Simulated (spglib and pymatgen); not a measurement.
## Tb$_{2}$Al$_{17}$: one structure

```cif
data_Al34Tb4
_chemical_formula_sum 'Tb4 Al34'
_space_group_name_H-M_alt 'P63/mmc'
_space_group_IT_number 194
_space_group_name_Hall '-P 6c 2c'
_cell_length_a 9.47646
_cell_length_b 9.47646
_cell_length_c 8.87670
_cell_angle_alpha 90.000
_cell_angle_beta 90.000
_cell_angle_gamma 120.000
loop_
_atom_site_label
_atom_site_type_symbol
_atom_site_symmetry_multiplicity
_atom_site_Wyckoff_symbol
_atom_site_fract_x
_atom_site_fract_y
_atom_site_fract_z
_atom_site_occupancy
Tb1 Tb 2 b 0.00000 0.00000 0.25000 1
Tb2 Tb 2 d 0.66667 0.33333 0.25000 1
Al1 Al 4 f 0.33333 0.66667 0.10136 1
Al2 Al 6 g 0.50000 0.50000 0.50000 1
Al3 Al 12 j 0.03674 0.36433 0.25000 1
Al4 Al 12 k 0.32668 0.16334 0.02659 1
```

**Question.** List the strongest reflections for Cu Kα radiation (λ = 1.54184 Å).

**Answer.** Simulated powder pattern, Cu Kα, λ = 1.54184 Å (kinematic, ideal powder, no thermal factors, no anomalous dispersion; the 30 strongest lines at most, above 1 %, up to 2θ = 90°):

```tsv
2θ (°)	d (Å)	I/Imax (%)	hkl
14.70	6.026	34	(1 0 -1 1)
18.73	4.738	47	(1 1 -2 0)
20.01	4.438	16	(0002)
22.78	3.904	8.4	(1 0 -1 2)
23.89	3.725	18	(2 0 -2 1)
27.54	3.239	82	(1 1 -2 2)
30.53	2.928	24	(2 1 -3 1)
32.16	2.784	12	(1 0 -1 3)
32.74	2.736	54	(3 0 -3 0)
35.30	2.543	11	(2 1 -3 2)
37.47	2.400	32	(2 0 -2 3)
37.98	2.369	57	(2 2 -4 0)
38.66	2.329	100	(3 0 -3 2)
40.66	2.219	22	(0004)
42.21	2.141	17	(2 1 -3 3)
49.49	1.842	10	(3 2 -5 1)
50.99	1.791	9.6	(4 1 -5 0)
53.14	1.723	17	(3 0 -3 4)
55.32	1.661	28	(4 1 -5 2)
56.85	1.620	20	(2 2 -4 4)
58.07	1.588	10	(3 2 -5 3)
58.43	1.579	8.5	(3 3 -6 0)
62.41	1.488	21	(3 3 -6 2)
66.17	1.412	8.7	(1 1 -2 6)
68.28	1.374	8.6	(4 2 -6 3)
68.61	1.368	16	(6 0 -6 0)
72.66	1.301	17	(3 0 -3 6)
75.44	1.260	11	(5 2 -7 2)
82.92	1.164	13	(6 0 -6 4)
85.05	1.141	10	(4 1 -5 6)
```

The structure is the DFT-relaxed one (GGA, GGA+U or r2SCAN) of Materials Project entry mp-1202952. (spglib and pymatgen; tolerance 0.01 Å.)
